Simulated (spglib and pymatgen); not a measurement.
Ce$_{2}$Sb$_{4}$Rh$_{3}$ structure problem

This cell was written in a non-standard basis with a shifted origin.

```
Ce2Sb4Rh3
1.0
    4.94599    -7.85870     7.37235
   -7.59115     5.66743    13.97755
  -15.43939    10.21850     7.86990
Ce Rh Sb
8 12 16
Cartesian
 -3.68549  -1.00467  10.43551
 -6.16224   1.06802  18.46044
 -6.16130   2.93006   6.75696
 -6.11177   1.94628  12.58543
-13.86429   7.11835  16.60937
 -8.63242   4.99199  14.76664
 -8.68195   5.97577   8.93817
-16.36882  11.02220  12.78413
 -0.93399  -3.02001  11.47890
-15.69487   8.21077  23.55334
 -6.19155  -0.12615  15.26998
-13.54037   8.82399  13.52580
 -4.03905   2.11918   9.50642
-11.90760   6.31652  19.00256
-17.18340   7.73851  27.19006
 -1.25334  -0.90194   7.99780
 -2.88612   1.60553   2.52104
 -8.91374   3.08336  17.41705
-10.75467   5.80287  12.01718
 -3.65618   0.18950  13.62597
-18.19180  12.08018  19.65546
  1.08505  -4.67942  11.77230
-11.55155   7.30410  14.11474
-13.81019   6.38341  23.09915
 -3.24217   0.61795   7.40886
 -1.69476  -1.53972  13.60455
 -8.15297   1.60307  15.29140
 -5.92362   3.92958   9.91651
 -9.33408   2.39895  22.95022
-19.63246  11.72780  23.71559
 -3.62869  -0.65263  19.77435
 -8.10480   3.33183  19.92328
-15.90901   9.59655  18.39849
 -8.87010   3.99247  11.60709
-10.93278   4.74277  17.12365
-14.32410   8.54400  10.99501
```

Question: Find the space group, the conventional cell and the occupied Wyckoff positions.

Answer: Orthorhombic, point group mmm, Pearson symbol oP36; the primitive cell holds 36 atoms. Sites, in one of the equivalent choices of origin:

Space group Pnma (No. 62); a = 16.253 Å, b = 4.579 Å, c = 10.937 Å, α = β = γ = 90.00°

| atom | site | symmetry | x | y | z |
|---|---|---|---|---|---|
| Ce | 4c | .m. | 0.2497 | 0.2500 | 0.4158 |
| Ce | 4c | .m. | 0.4965 | 0.2500 | 0.2541 |
| Sb | 4c | .m. | 0.0679 | 0.2500 | 0.5547 |
| Sb | 4c | .m. | 0.1513 | 0.7500 | 0.2286 |
| Sb | 4c | .m. | 0.2899 | 0.2500 | 0.1170 |
| Sb | 4c | .m. | 0.1045 | 0.2500 | 0.9369 |
| Rh | 4c | .m. | 0.1826 | 0.2500 | 0.7263 |
| Rh | 4c | .m. | 0.0927 | 0.7500 | 0.4470 |
| Rh | 4c | .m. | 0.0567 | 0.7500 | 0.0352 |

Structure: Materials Project mp-1200949, relaxed with DFT. Analysis: spglib and pymatgen, 0.01 Å.
